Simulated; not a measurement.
Unnamed-code run on NiO (Fm-3m, 4 atoms in the cell): self-consistent single point.

Level of theory: PBE (plane waves, PAW; the unnamed code).

```xyz
4
Lattice="4.2695 2.1347 2.1347 2.1347 4.2695 2.1347 2.1347 2.1347 4.2695" Properties=species:S:1:pos:R:3 pbc="T T T"
Ni     0.0000     0.0000     0.0000
Ni     4.2695     4.2695     4.2695
O      2.1347     2.1347     2.1347
O      6.4042     6.4042     6.4042
```
Moments meant for the start (each program seeds them in its own way; μB, in the order of the atoms Ni Ni O O): 2.0 -2.0 0.0 0.0.

Reference input (self-consistent single point, DFT, PBE, plane waves, default PAW files): kpoints.mp_grid.grid = 9 9 9; hamiltonian.xc = pbe; hamiltonian.pseudopotentials = {kind: paw} (the program's default PAW files); magnetization.spin_polarized = true; scf.occupations.method = fermi_dirac; scf.occupations.width = 0.02 eV. This run's input differs from it in these lines:

Input for the unnamed code:
```diff
@@ -12,3 +12,3 @@
 kpoints:
-  mp_grid: { grid: [9, 9, 9] }
+  mp_grid: { grid: [6, 6, 6] }
 hamiltonian:
```

Output (repeated stretches shortened):

```
SCF iter   1: F=—  HF=-12810.435710 eV  |F-HF|=—  |Δ(HF+E_count)|=         —  Δρ=1.69e-1 (↑1.69e-1 ↓1.69e-1)  dr2=1.88e1  dr2_m=4.12e0  M=0.000 μB ∫|m|=1.872 μB  β_m=0.30  ethr=3.10e-3  ⟨swp⟩=5.0  Hψ=3751  notcnv=0
Mixer restart at iter 1: flushing history
all-band conjugate gradients solve this SCF's bands
preconditioner: auto → none
   [... lines left out ...]
SCF iter  10: F=—  HF=-12811.817046 eV  |F-HF|=—  |Δ(HF+E_count)|=   4.76e-6  Δρ=5.37e-6 (↑5.37e-6 ↓5.37e-6)  dr2=9.83e-9  dr2_m=3.45e-9  M=0.000 μB ∫|m|=3.078 μB  β_m=0.95  ethr=9.92e-9  ⟨swp⟩=2.0  Hψ=1409  notcnv=0  defer=103
SCF iter  11: F=-12811.817046 eV  HF=-12811.817046 eV  |F-HF|=1.81e-8  |Δ(HF+E_count)|=  9.46e-11  Δρ=4.78e-6 (↑4.78e-6 ↓4.78e-6)  dr2=1.94e-8  dr2_m=1.94e-9  M=0.000 μB ∫|m|=3.078 μB  ethr=2.05e-11  ⟨swp⟩=7.5  Hψ=4535  notcnv=0
SCF 1 converged in 11 iterations: F = -12811.817046 eV  dr2 = 1.94e-8
Magnetization: 0.0000 μB (24.0000 up, 24.0000 down)
Absolute magnetization: 3.0768 μB (∫|ρ↑−ρ↓|, with the PAW one-centre terms)
Spin contamination: 1.5581 ħ² per cell (⟨S²⟩ above its minimum at these occupations)
Per-site moments (μB) at R_I (Å): [(1.3968128982960237, 0.8805744749999999), (-1.3968128982960242, 0.880574475), (9.947156430899982e-17, 0.880574475), (-9.144210381015701e-17, 0.8805744749999999)]
Free energy (F): -12811.817046 eV
Internal energy: -12811.817046 eV  (E = F + TS)
E sigma→0 (E₀):  -12811.817046 eV
Fermi energy:    13.056072 eV
--- Forces (eV/Å), atoms counted from 1 ---
  atom   1  Ni     0.00000000    -0.00000000    -0.00000000
   [... zero for the other atoms too ...]
--- Stress (GPa, compression-positive) ---
       -9.371730      -0.217317      -0.217317
       -0.217317      -9.371730      -0.217317
       -0.217317      -0.217317      -9.371730
  P = ⅓ Tr σ = -9.3717 GPa (-93.717 kbar)
  The stress holds the Pulay correction. Without it, at fixed plane waves, as pw.x and ABINIT print it: P = -10.0627 GPa
```

The run converged in 11 iterations. Against the reference run the free energy is nearly the same (within 1 meV/atom), the pressure hardly changes (-9.34 to -9.37 GPa) and the gap on the mesh goes from 0.946 to 1.023 eV.

The starting cell has typed, rounded lattice constants, without a prior relaxation at this level. Its lattice was rescaled by a random factor within 2.5 % of one. The magnetic order is the one reached from the typed start; others were not searched systematically. With a pressure of about -9 GPa the cell is away from its equilibrium volume at this level. The unnamed code's pressure includes its estimate of the finite-basis (Pulay) stress. Without the estimate this run gives -10.06 GPa. Another mesh or the band path of this cell gives a smaller gap, so this value is not converged in the mesh.
